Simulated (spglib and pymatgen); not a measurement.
TbGe2Pt in Immm

Space group Immm (No. 71); a = 4.348 Å, b = 8.702 Å, c = 16.347 Å, α = β = γ = 90.00°

```csv
atom,site,symmetry,x,y,z
Tb,4i,mm2,0.0000,0.0000,0.2980
Tb,4h,m2m,0.0000,0.2351,0.5000
Ge,8l,m..,0.0000,0.3491,0.3003
Ge,4j,mm2,0.0000,0.5000,0.0743
Ge,4i,mm2,0.0000,0.0000,0.0729
Pt,8l,m..,0.0000,0.2474,0.1485
```

Problem. List all atoms of the conventional cell.

Solution. 32 atoms, in fractional coordinates:

| atom | x | y | z |
|---|---|---|---|
| Tb | 0.0000 | 0.0000 | 0.2980 |
| Tb | 0.0000 | 0.0000 | 0.7020 |
| Tb | 0.5000 | 0.5000 | 0.2020 |
| Tb | 0.5000 | 0.5000 | 0.7980 |
| Tb | 0.0000 | 0.2351 | 0.5000 |
| Tb | 0.0000 | 0.7649 | 0.5000 |
| Tb | 0.5000 | 0.2649 | 0.0000 |
| Tb | 0.5000 | 0.7351 | 0.0000 |
| Ge | 0.0000 | 0.3491 | 0.3003 |
| Ge | 0.0000 | 0.3491 | 0.6997 |
| Ge | 0.0000 | 0.6509 | 0.3003 |
| Ge | 0.0000 | 0.6509 | 0.6997 |
| Ge | 0.5000 | 0.1509 | 0.1997 |
| Ge | 0.5000 | 0.1509 | 0.8003 |
| Ge | 0.5000 | 0.8491 | 0.1997 |
| Ge | 0.5000 | 0.8491 | 0.8003 |
| Ge | 0.0000 | 0.5000 | 0.0743 |
| Ge | 0.0000 | 0.5000 | 0.9257 |
| Ge | 0.5000 | 0.0000 | 0.4257 |
| Ge | 0.5000 | 0.0000 | 0.5743 |
| Ge | 0.0000 | 0.0000 | 0.0729 |
| Ge | 0.0000 | 0.0000 | 0.9271 |
| Ge | 0.5000 | 0.5000 | 0.4271 |
| Ge | 0.5000 | 0.5000 | 0.5729 |
| Pt | 0.0000 | 0.2474 | 0.1485 |
| Pt | 0.0000 | 0.2474 | 0.8515 |
| Pt | 0.0000 | 0.7526 | 0.1485 |
| Pt | 0.0000 | 0.7526 | 0.8515 |
| Pt | 0.5000 | 0.2526 | 0.3515 |
| Pt | 0.5000 | 0.2526 | 0.6485 |
| Pt | 0.5000 | 0.7474 | 0.3515 |
| Pt | 0.5000 | 0.7474 | 0.6485 |

Structure: Materials Project mp-20054, relaxed with DFT. By spglib and pymatgen, symprec 0.01 Å.
